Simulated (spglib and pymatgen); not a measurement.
```cif
data_Cd2Te8Tl4
_chemical_formula_sum 'Tl4 Cd2 Te8'
_space_group_name_H-M_alt 'I-4'
_space_group_IT_number 82
_space_group_name_Hall 'I -4'
_cell_length_a 6.42342
_cell_length_b 6.42342
_cell_length_c 13.00456
_cell_angle_alpha 90.000
_cell_angle_beta 90.000
_cell_angle_gamma 90.000
loop_
_atom_site_label
_atom_site_type_symbol
_atom_site_symmetry_multiplicity
_atom_site_Wyckoff_symbol
_atom_site_fract_x
_atom_site_fract_y
_atom_site_fract_z
_atom_site_occupancy
Tl1 Tl 2 d 0.50000 0.00000 0.25000 1
Tl2 Tl 2 a 0.00000 0.00000 0.00000 1
Cd1 Cd 2 b 0.00000 0.00000 0.50000 1
Te1 Te 8 g 0.21570 0.27855 0.36228 1
```

### Question
Describe the stacking of atomic layers parallel to (110) and the surface mesh of an ideal cut.

### Answer
Surface mesh 7.932 Å × 7.932 Å, angle 110.1°, area 59.07 Å². The stacking repeats (up to a lateral shift) every 4.542 Å. Layers (atoms within 0.1 Å grouped), per mesh:

| layer | height (Å) | atoms | gap to next (Å) |
|---|---|---|---|
| 1 | 0.03 | Te2 Tl | 1.99 |
| 2 | 2.01 | Te | 0.29 |
| 3 | 2.30 | Cd Tl | 0.29 |
| 4 | 2.58 | Te | 1.99 |

Coordinates from mp-1025299 of the Materials Project (computed, not measured). By spglib and pymatgen, symprec 0.01 Å.
